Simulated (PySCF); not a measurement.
Level of theory: PBE0-D3(BJ)/def2-TZVPD (PySCF). Isolated molecules, 0 K electronic values unless said otherwise. One relaxed conformer stands for a flexible species; it need not be the lowest. 

Reference species (SMILES): `[F][Al-][F]` (lower singlet) (charge -1, multiplicity 1).

| Property | Result |
|---|---|
| HOMO | -0.26 eV |

Changed species: `[F][Al-][SH]` (lower singlet; F–Al–S–H torsion 0°) (X = mercapto, multiplicity 1; the reference has X = fluoro, multiplicity 1).

Predict the effect on the HOMO.

the HOMO falls by 0.22 eV, to -0.48 eV.
